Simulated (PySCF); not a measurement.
Gas-phase reaction: InH3 + C3H4 (propyne) + N2H2 → In(CH3)2NH2 + HNC

Computed with PySCF and rigid-rotor harmonic-oscillator thermochemistry at 1 bar. † marks an energy on the PBE0/def2-TZVP geometry and frequencies. MP2 freezes the core. All species are closed-shell singlets. In: scalar-relativistic def2 core potential, no spin-orbit coupling. Methyl groups turn as free rotors in In(CH3)2NH2. InH3, In(CH3)2NH2: computed as isolated molecules; such fragments, hydroxides, amides, oligomers or adducts are transient or little studied in the gas. MP2 isn't extrapolated to the basis-set limit; its ΔH°(298 K) is -322.2 kJ in def2-SVP and -364.8 kJ in def2-TZVPP. The harmonic model lacks anharmonicity and excited electronic states, which grow with temperature; levels with a mode under 35 cm⁻¹ are left out. Soft modes under 120 cm⁻¹ make the harmonic entropy rough for In(CH3)2NH2.

ΔH° and ΔS° at 298 K: M06-2X/def2-TZVP† -354 kJ, -111 J/K; MP2/def2-SVP† -322 kJ, -111 J/K; MP2/def2-TZVPP† -365 kJ, -111 J/K; PBE/def2-TZVP† -308 kJ, -111 J/K; ωB97X-V/def2-TZVP† -330 kJ, -111 J/K.

Q: With the heat capacities included, give log10 K (1 bar) at 600, 1000, 1600, 1800, 2500 K from M06-2X/def2-TZVP†, MP2/def2-SVP†, MP2/def2-TZVPP†, PBE/def2-TZVP†, ωB97X-V/def2-TZVP†.

A: 
```
T (K)  M06-2X/def2-TZVP†  MP2/def2-SVP†  MP2/def2-TZVPP†  PBE/def2-TZVP†  ωB97X-V/def2-TZVP†
-----  -----------------  -------------  ---------------  --------------  ------------------
600                 25.2           22.4             26.1            21.2                23.1
1000                13.1           11.4             13.7            10.7                11.8
1600                 6.4            5.3              6.7             4.8                 5.6
1800                 5.1            4.2              5.4             3.8                 4.4
2500                 2.4            1.7              2.6             1.4                 1.8
```
